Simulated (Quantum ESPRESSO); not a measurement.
# How field gradients follow strain in NaInH$_{8}$(NF$_{3}$)$_{2}$ (Fm-3m)

```
CELL_PARAMETERS angstrom
      0.00000     4.38369     4.38369
      4.38369     0.00000     4.38369
      4.38369     4.38369     0.00000
ATOMIC_POSITIONS crystal
  Na 0.00000 0.00000 0.00000
  In 0.50000 0.50000 0.50000
  H  0.18224 0.18224 0.45327
  H  0.81776 0.81776 0.54673
  H  0.81776 0.54673 0.81776
  H  0.18224 0.45327 0.18224
  H  0.18224 0.18224 0.18224
  H  0.81776 0.81776 0.81776
  H  0.54673 0.81776 0.81776
  H  0.45327 0.18224 0.18224
  N  0.25000 0.25000 0.25000
  N  0.75000 0.75000 0.75000
  F  0.25892 0.25892 0.74108
  F  0.74108 0.74108 0.25892
  F  0.74108 0.25892 0.25892
  F  0.25892 0.74108 0.74108
  F  0.25892 0.74108 0.25892
  F  0.74108 0.25892 0.74108
```
The cell was made here from a computed Materials Project entry: atoms relaxed in the unchanged cell (PBE without dispersion, pw.x of a modified build of Quantum ESPRESSO, symmetry kept). The parent is NaInH8(NF3)2 in Fm-3m; whether this form has been observed was not checked. Stability against distortions was not tested.

The last row's change in full: strained by +2 % along the cube axis and by -1 % across it, atoms relaxed (PBE, pw.x of Quantum ESPRESSO); the other rows go along the same path.

Method: field gradients by a PBE PAW density (pw.x of Quantum ESPRESSO, JTH datasets) with the all-electron reconstruction of Petrilli and co-workers, 30 Ha, k-mesh 5×5×5 through Γ. Values are those of the named site's first atom. Cores are frozen. Against all-electron runs on small test molecules, this scheme's |Vzz| missed by −17 % on In, −3 to +1 % on H, under 1 % on N, −6 to +4 % (−29 % in KF) on F. Na had no test against all-electron runs. Spin–orbit coupling is left out, a limit on In. Static lattice: thermal averaging is not included.

Unchanged cell: Vzz Na (a.u.) = 0.000, Vzz In (a.u.) = 0.000, Vzz F1 (a.u.) = 0.835, Vzz F2 (a.u.) = 0.835.

Q: How do these values move along the path (axial strain (%): -2, +2)?

A: 
```
axial strain (%)  Vzz Na (a.u.)  Vzz In (a.u.)  Vzz F1 (a.u.)  Vzz F2 (a.u.)
----------------  -------------  -------------  -------------  -------------
-2                       -0.063         -0.229          0.842          0.829
0                         0.000          0.000          0.835          0.835
+2                        0.060          0.211          0.825          0.837
```

As single numbers, gradients under 0.02 a.u. lie near what cutoff and mesh leave (some 0.003 a.u. in our sweeps); these rows share cutoff and mesh counts, so their differences are steadier.
